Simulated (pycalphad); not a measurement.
CALPHAD calculation (pycalphad, COST 507 light-alloy database (1999)), 1 atm. The data set is of 1999 and partly superseded. Phase fractions are per mole of atoms. Kinetics are ignored, which matters at the lower temperatures.

Give the equilibrium state of Ta-73.76Ti (wt.%) at 452 °C.

hcp, fraction 0.916, with 92.2 Ti wt.%; bcc, fraction 0.084, with 6.8 Ti wt.%.
